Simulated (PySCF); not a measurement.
Gas-phase reaction: SiF2(OH)2 + OH ⇌ SiF(OH)3 + F

Method: PySCF energies (xtb for GFN2) plus ideal-gas RRHO corrections (1 bar). † marks an energy on the PBE0/def2-TZVP geometry and frequencies; other levels use their own. Open shells (unrestricted): OH (multiplicity 2, electronic degeneracy 4), F (multiplicity 2, electronic degeneracy 6); the rest are closed-shell singlets. GFN2 has no spin-polarisation term. Spin-orbit splitting is ignored; it lowers the true energy and changes the entropy of OH, F. B3LYP is the form with VWN-RPA correlation. No R ln 2 is added for the mirror-image form of SiF2(OH)2, SiF(OH)3. SiF2(OH)2, SiF(OH)3: computed as isolated molecules; such fragments, hydroxides, amides, oligomers or adducts are transient or little studied in the gas. The harmonic model lacks anharmonicity and excited electronic states, which grow with temperature; levels with a mode under 35 cm⁻¹ are left out. Internal rotation in SiF2(OH)2, SiF(OH)3 is treated as a harmonic vibration of one conformer, which makes the entropy rough.

```tsv
level	ΔE electronic, kJ	ΔH°(298 K), kJ	ΔS°(298 K), J/K	ΔG°(800 K), kJ
B3LYP/def2-TZVP†	110	116	-21	132
GFN2-xTB	-58	-51	-33	-26
HF/def2-TZVP†	83	89	-21	105
PBE/def2-TZVP†	111	117	-21	133
PBE0/def2-SVP†	91	97	-21	113
r2SCAN/def2-TZVP†	111	117	-21	133
```
ΔH° is lowest at GFN2-xTB and highest at PBE/def2-TZVP†. No reference value is set beside these.
